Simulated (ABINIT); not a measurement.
Planning a run of ABINIT 10.8.3 on AlN (F-43m). The input:

```
acell 3*1.0 Angstrom
rprim 
  -0.000000000000 2.183993559600 2.183993559600
  2.183993559600 -0.000000000000 2.183993559600
  2.183993559600 2.183993559600 -0.000000000000
ntypat 2
znucl 13 7
natom 2
typat 1 2
xred 
  0.000000000000 0.000000000000 0.000000000000
  0.750000000000 0.750000000000 0.750000000000
pp_dirpath "pseudos"
pseudos "Al.upf, N.upf"
ecut 36
ngkpt 6 6 6
nshiftk 1
shiftk 0 0 0
kptopt 1
chksymbreak 0
istwfk *1
occopt 1
irdwfk 1
optdriver 4
nband 104
gwcalctyp 10
ecutsigx 36
symsigma 1
nkptgw 16
kptgw 
  0.0000000000 0.0000000000 0.0000000000
  0.1666666667 0.0000000000 0.0000000000
  0.3333333333 0.0000000000 0.0000000000
  0.5000000000 0.0000000000 0.0000000000
  0.1666666667 0.1666666667 0.0000000000
  0.3333333333 0.1666666667 0.0000000000
  0.5000000000 0.1666666667 0.0000000000
  -0.3333333333 0.1666666667 0.0000000000
  -0.1666666667 0.1666666667 0.0000000000
  0.3333333333 0.3333333333 0.0000000000
  0.5000000000 0.3333333333 0.0000000000
  -0.3333333333 0.3333333333 0.0000000000
  0.5000000000 0.5000000000 0.0000000000
  0.5000000000 0.3333333333 0.1666666667
  -0.3333333333 0.3333333333 0.1666666667
  -0.3333333333 0.5000000000 0.1666666667
bdgw 
  1 13
  1 13
  1 13
  1 13
  1 13
  1 13
  1 13
  1 13
  1 13
  1 13
  1 13
  1 13
  1 13
  1 13
  1 13
  1 13
ecuteps 9
irdscr 1
ppmodel 1
irdqps 1
indata_prefix "in"
outdata_prefix "out"
tmpdata_prefix "tmp"
```

```sh
OMP_NUM_THREADS=1 mpirun -n 4 abinit run.abi > log
```

Estimate wall time and host memory on 4 MPI ranks of Arm Neoverse V2, shared host.

It took 8.6 min; on shared hardware allow 4.3 min to 17 min. Peak host memory was 0.99 GiB.

[Paths, hosts, dates, memory and timing lines, banners, echoed tables and standing remarks are left out of the program output.]

[Logs are printed without paths, hosts, clocks, repeated set-up lines and the standing remarks that a program may print on its own settings, such as how far it seeks lower states.]

[Runs of the session that timed out or met a known fault of the program may be left out.]

[Hosts, paths, dates, database ids (printed as entryN), source tags and the programs' standing remarks are cut or masked in the printed files.]

[G0W0 gaps are taken among the corrected bands and points alone; a level outside them can change the order at an edge.]

[Where the unnamed code stands beside ABINIT at settings called matched, ABINIT's density can come from a denser mesh and the files from another edition; pairs whose starting gaps differed by over 0.03 eV were left out, so agreement reads better than it is.]
